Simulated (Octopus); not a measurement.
**tert-butylthiol (C4H10S): real-time TDDFT absorption**

SMILES: CC(C)(C)S
```xyz
15

C     -0.8195    -1.2416    -0.7031
C     -0.1122    -0.0007    -0.2194
C     -0.8099     1.2456    -0.7035
C      1.3310    -0.0062    -0.6622
S     -0.0438    -0.0009     1.6061
H     -0.8075    -1.2873    -1.8048
H     -0.3342    -2.1441    -0.3086
H     -1.8689    -1.2499    -0.3744
H     -0.3174     2.1441    -0.3094
H     -0.7973     1.2904    -1.8052
H     -1.8591     1.2621    -0.3748
H      1.8632     0.8836    -0.2963
H      1.8562    -0.9008    -0.2981
H      1.3743    -0.0059    -1.7616
H     -1.3864     0.0045     1.7925
```
The geometry was relaxed with LDA in Octopus (forces under 0.06 eV/Å on a finer grid). It is a stationary point with the symmetry of its GFN2-xTB start, without a frequency check. One conformer, not searched for the lowest.

Method: real-time TDDFT, adiabatic LDA in Octopus 16.4; grid spacing 0.19 Å, spheres of 4.5 Å around the atoms; Troullier-Martins for C S H.

A kick of 0.01 Å⁻¹ is followed for 12 ħ/eV (7.9 fs) in steps of 0.0024 ħ/eV, so lines are about 0.5 eV wide. Energies above −ε(HOMO) = 5.6 eV lie in LDA's continuum, where valence lines persist and the rest follows the box; the two weren't told apart here.

**Question.** Where are the main peaks of the dipole strength function up to 8.6 eV, for a kick along z?

**Answer.** 
- along z: 8.0 eV (1.3 eV⁻¹, above threshold)
